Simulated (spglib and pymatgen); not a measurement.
**CeGe3Rh in I4mm**

Space group I4mm (No. 107); a = 4.404 Å, b = 4.404 Å, c = 10.053 Å, α = 90.00°, β = 90.00°, γ = 90.00°

```tsv
atom	site	symmetry	x	y	z
Ce	2a	4mm	0.0000	0.0000	0.4222
Ge	4b	2mm.	0.0000	0.5000	0.1580
Ge	2a	4mm	0.0000	0.0000	0.9993
Rh	2a	4mm	0.0000	0.0000	0.7613
```

Q: How many optical modes are there at Γ, of which symmetry, and which show in IR and Raman spectra?

A: Point group 4mm, 5 atoms in the primitive cell, 15 modes. Γ = 4A1 + B1 + 5E. Acoustic: A1 + E. IR active: 3A1 + 4E. Raman active: 3A1 + B1 + 4E. Silent: none. (Labels as in phonopy's character tables, standard setting.)

Structure: Materials Project mp-13121, relaxed with DFT. Analysis: spglib and pymatgen, 0.01 Å.
